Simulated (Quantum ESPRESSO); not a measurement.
**Quick settings and what they miss: Na₃BrO (P1, 5 atoms in the cell)**

Self-consistent single point.

```yaml
crystal:
  lattice:
    - [4.53313, 0.00000, 0.00000]
    - [0.00000, 4.53313, 0.00000]
    - [0.00000, 0.00000, 4.53313]
  atoms:
    - { symbol: Na, position: [0.00739, 0.50579, 0.50962] }
    - { symbol: Na, position: [0.49355, 0.00159, 0.49603] }
    - { symbol: Na, position: [0.49719, 0.50021, 0.99512] }
    - { symbol: Br, position: [0.99865, 0.00041, 0.99630] }
    - { symbol: O, position: [0.50322, 0.49201, 0.50292] }
```

Level of theory: PBEsol, GBRV 1.5 ultrasoft (PBESOL) pseudopotentials (plane waves; Quantum ESPRESSO).

Base settings: ecutwfc = 40 Ry; ecutrho = 200 Ry; occupations = fixed; K_POINTS = automatic 4 4 4 0 0 0; nbnd = 26; conv_thr = 1e-10 Ry; mixing_beta = 0.7.

Tight run (finer mesh or higher cutoff; not a proven limit): ecutwfc: 40 Ry → 56 Ry; ecutrho: 200 Ry → 280 Ry; conv_thr: 1e-10 Ry → 7.3e-11 Ry; K_POINTS: automatic 4 4 4 0 0 0 → automatic 6 6 6 0 0 0. It gave top of the valence band (on the code's own zero) 3.40 eV; gap on the k-point mesh 1.95 eV; pressure 0.55 GPa; largest force (vector length) 0.312 eV/Å.

Quick runs, as changes from the base:
- A: the base itself
- B: ecutwfc: 40 Ry → 24 Ry; ecutrho: 200 Ry → 120 Ry; occupations: fixed → smearing; nbnd: 26 → default; K_POINTS: automatic 4 4 4 0 0 0 → automatic 3 3 3 0 0 0; smearing: default → marzari-vanderbilt; degauss: default → 0.036749 Ry
- C: ecutwfc: 40 Ry → 24 Ry; ecutrho: 200 Ry → 120 Ry; conv_thr: 1e-10 Ry → 7.3e-06 Ry; K_POINTS: automatic 4 4 4 0 0 0 → automatic 1 1 1 0 0 0
- D: ecutwfc: 40 Ry → 24 Ry; ecutrho: 200 Ry → 120 Ry; occupations: fixed → smearing; nbnd: 26 → default; K_POINTS: automatic 4 4 4 0 0 0 → automatic 6 6 6 0 0 0; smearing: default → fermi-dirac; degauss: default → 0.0147 Ry
- E: ecutwfc: 40 Ry → 28 Ry; ecutrho: 200 Ry → 140 Ry; K_POINTS: automatic 4 4 4 0 0 0 → automatic 4 4 4 1 1 1
- F: ecutwfc: 40 Ry → 32 Ry; ecutrho: 200 Ry → 160 Ry; K_POINTS: automatic 4 4 4 0 0 0 → automatic 2 2 2 0 0 0

Dashes: time of B, C, E, F, under 30 s.

Gaps are read on each run's own mesh, which may miss the band edges.

The count of work is k-points × plane waves × bands × iterations; it is no time. Core times come from one kind of shared machine and are given to one figure; runs under 30 s give none.

The starting cell comes from a database of computed structures (which also holds hypothetical and non-ambient phases and stackings), without a prior relaxation at this level. Its atoms were displaced at random from the sites of space group no. 221.

```csv
run,energy less tight (meV/atom),pressure less tight (GPa),largest miss in a force vector (eV/Å),gap on the mesh less tight (eV),count of work / tight,core time / tight (rough)
A,3.4,0.03,0.001,0.000,0.18,0.2
B,948.7,-46.11,0.030,-0.017,0.023,–
C,1728.0,-38.70,0.127,-0.435,0.0012,–
D,928.7,-45.62,0.030,-0.012,0.18,0.2
E,207.6,-13.54,0.004,0.947,0.083,–
F,57.7,-2.61,0.008,-0.001,0.024,–
```

Among the runs at the tight run's level, the energy misses run from 3.4 to 1728.0 meV/atom.
